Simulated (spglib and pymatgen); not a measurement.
Simulated powder pattern, Cu Kα1, λ = 1.54056 Å (kinematic, ideal powder, no thermal factors, no anomalous dispersion; the 14 strongest lines at most, above 1 %, up to 2θ = 90°):

| 2θ (°) | I/Imax (%) |
|---|---|
| 11.06 | 12 |
| 23.88 | 29 |
| 27.87 | 11 |
| 32.35 | 100 |
| 33.06 | 67 |
| 41.24 | 17 |
| 43.77 | 22 |
| 47.45 | 31 |
| 57.10 | 9.0 |
| 57.24 | 15 |
| 58.60 | 38 |
| 64.64 | 8.7 |
| 69.36 | 9.4 |
| 79.01 | 11 |

Task: Which structure gives this pattern?
A) Sr2HoCu3(PbO4)2, P4/mmm (No. 123), a = b = 3.8290 Å, c = 15.9915 Å, α = β = γ = 90.00°
B) Sr2SmCu3(PbO4)2, P4/mmm (No. 123), a = b = 3.8539 Å, c = 16.0843 Å, α = β = γ = 90.00°
C) Sr2GdCu3(PbO4)2, P4/mmm (No. 123), a = b = 3.8462 Å, c = 16.0418 Å, α = β = γ = 90.00°

Result: A, Sr2HoCu3(PbO4)2, P4/mmm (No. 123), a = b = 3.8290 Å, c = 15.9915 Å, α = β = γ = 90.00°

Other candidates: Sr2GdCu3(PbO4)2, DFT-relaxed, Materials Project mp-22543; Sr2SmCu3(PbO4)2, DFT-relaxed, Materials Project mp-20437.

Structure: Materials Project mp-14824, relaxed with DFT. Worked out with spglib and pymatgen to 0.01 Å.
